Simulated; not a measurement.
# Quick settings and what they miss: Mn3Co (P1, 8 atoms in the cell)

Self-consistent single point.

```xyz
8
Lattice="4.9743 0.0000 0.0000 -2.4871 4.3078 0.0000 0.0000 0.0000 3.9533" Properties=species:S:1:pos:R:3 pbc="T T T"
Mn     1.1278     0.7817     2.9810
Mn     1.1743     3.6314     0.9700
Mn     0.0379     1.3648     1.1022
Mn     2.5210     2.9841     3.0056
Mn     3.8714     0.5407     2.8722
Mn    -1.3036     3.5490     0.9432
Co     2.4776     1.4798     1.0201
Co     0.0423     2.8998     2.9189
```

Method of the run: LDA (PW92), default PAW files made with PBE (plane waves).

Base settings: basis.ecutwfc = 30.9 Ry; kpoints.mp_grid.grid = 5 5 5; hamiltonian.xc = lda; hamiltonian.pseudopotentials = {kind: paw} (the program's default PAW files); scf.occupations.method = cold; scf.occupations.width = 0.0037 Ry.

Tight run (finer mesh or higher cutoff; not a proven limit): basis.ecutwfc: 30.9 Ry → 43.4 Ry; kpoints.mp_grid.grid: 5 5 5 → 7 7 7; scf.convergence.dr2_threshold: default (1e-07 eV) → 1e-09 eV. It gave Fermi level (on the code's own zero) 19.84 eV; pressure -14.28 GPa; largest force (vector length) 2.741 eV/Å.

Quick runs, as changes from the base:
- A: the base itself
- B: basis.ecutwfc: 30.9 Ry → 18.4 Ry; kpoints.mp_grid.grid: 5 5 5 → 3 3 3; kpoints.mp_grid.shift: default → 0.5 0.5 0.5
- C: kpoints.mp_grid.grid: 5 5 5 → 4 4 4; scf.occupations.method: cold → methfessel_paxton; scf.occupations.width: 0.0037 Ry → 0.01 Ry
- D: basis.ecutwfc: 30.9 Ry → 24.6 Ry; kpoints.mp_grid.grid: 5 5 5 → 6 6 6; scf.occupations.method: cold → gaussian; scf.occupations.width: 0.0037 Ry → 0.01 Ry
- E: basis.ecutwfc: 30.9 Ry → 15.4 Ry; kpoints.mp_grid.grid: 5 5 5 → 4 4 4; hamiltonian.xc: lda → pbesol; scf.occupations.width: 0.0037 Ry → 0.0147 Ry; kpoints.mp_grid.shift: default → 0.5 0.5 0.5 [PBEsol]
- F: basis.ecutwfc: 30.9 Ry → 15.4 Ry; kpoints.mp_grid.grid: 5 5 5 → 2 2 2

Energies are extrapolated to zero smearing width, which holds to low order in the width alone.

Dashes: time of B, C, E, F, under 30 s; energy of E, another energy zero.

† marks runs with another functional, U, potentials or spin treatment: their distance from the tight run is not a convergence error alone.

The count of work is k-points × plane waves × bands × iterations; it is no time. Core times come from one kind of shared machine and are given to one figure; runs under 30 s give none.

Pressures in the table are the program's without its Pulay estimate, at a fixed set of plane waves; the tight run's value above holds the estimate.

The starting cell comes from a database of computed structures (which also holds hypothetical and non-ambient phases and stackings), without a prior relaxation at this level. Its atoms were displaced at random from the sites of space group no. 194. Spin polarisation is off. In the base run, with a pressure of about -14 GPa the cell is away from its equilibrium volume at this level. In the base run, forces exceed 1 eV/Å.

| run | energy less tight (meV/atom) | pressure less tight (GPa) | largest miss in a force vector (eV/Å) | count of work / tight | core time / tight (rough) |
|---|---|---|---|---|---|
| A | 0.2 | -0.14 | 0.073 | 0.18 | 0.1 |
| B | 2366.2 | -209.31 | 1.457 | 0.022 | – |
| C | 0.5 | 0.01 | 0.119 | 0.10 | – |
| D | 63.0 | -9.96 | 0.088 | 0.22 | 0.2 |
| E† | – | -658.46 | 4.703 | 0.043 | – |
| F | 9510.7 | -666.20 | 5.954 | 0.012 | – |

Among the runs at the tight run's level, the energy misses run from 0.2 to 9510.7 meV/atom.

Keys are those of the program.
